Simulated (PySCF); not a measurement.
Gas-phase reaction: 2 BI3 + 6 Cl = 3 I2 + 2 BCl3

Energies from PySCF, thermal terms from the rigid-rotor harmonic-oscillator model, ideal gas at 1 bar. † marks an energy on the PBE0/def2-TZVP geometry and frequencies. CCSD(T) freezes the core. Open shells (unrestricted): Cl (multiplicity 2, electronic degeneracy 6); the rest are closed-shell singlets. Spin-orbit splitting is ignored; it lowers the true energy and changes the entropy of Cl. B3LYP is the form with VWN-RPA correlation. I: scalar-relativistic def2 core potential, no spin-orbit coupling. CCSD(T) isn't extrapolated to the basis-set limit; its ΔH°(298 K) is -1246.0 kJ in def2-SVP and -1289.1 kJ in def2-TZVPP. The harmonic model lacks anharmonicity and excited electronic states, which grow with temperature; levels with a mode under 35 cm⁻¹ are left out. Soft modes under 120 cm⁻¹ make the harmonic entropy rough for BI3.

ΔH° and ΔS° at 298 K: B3LYP/def2-TZVP† -1368 kJ, -349 J/K; CCSD(T)/def2-SVP† -1246 kJ, -349 J/K; HF/def2-TZVP† -974 kJ, -349 J/K; M06-2X/def2-TZVP† -1417 kJ, -349 J/K.

With the heat capacities included, give log10 K (1 bar) at 500, 600, 1000, 1800, 2500 K from B3LYP/def2-TZVP†, CCSD(T)/def2-SVP†, HF/def2-TZVP†, M06-2X/def2-TZVP†.


```csv
T (K),B3LYP/def2-TZVP†,CCSD(T)/def2-SVP†,HF/def2-TZVP†,M06-2X/def2-TZVP†
500,124.6,111.8,83.3,129.7
600,100.6,90.0,66.2,104.9
1000,52.6,46.2,32.0,55.2
1800,20.4,16.8,8.9,21.8
2500,9.0,6.5,0.8,10.0
```
